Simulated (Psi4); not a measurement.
cyanogen (C$_{2}$N$_{2}$), singlet, at a GFN2-xTB geometry, atoms displaced at random by about 0.02 Å a coordinate. Base run: HF/3-21G run with Psi4 1.11.

Input for Psi4:
```
memory 2 GB

molecule mol {
0 1
N     0.009184   -0.026061   -1.849887
C     0.031224   -0.008153   -0.719146
C    -0.002462   -0.000786    0.689509
N     0.011312   -0.016476    1.851261
}

set {
  basis 3-21g
  reference rhf
}

optimize('scf')
print_variables()
```

Variants of this job, named by their change:

| change | ΔE vs base (µEh) | optimiser steps | core-seconds (rough) | outcome |
|---|---|---|---|---|
| base | 0.0 | 4 | 4 | converged |
| g_convergence = gau_tight | -0.1 | 6 | 4 | converged |
| g_convergence = turbomole | -0.1 | 5 | 4 | converged |
| intrafrag_hess = fischer | 0.0 | 5 | 4 | converged |
| opt_coordinates = cartesian | - | - | - | not converged |
| step_type = sd | 0.4 | 19 | 9 | converged |
| hess_update = bofill | -0.1 | 5 | 4 | converged |
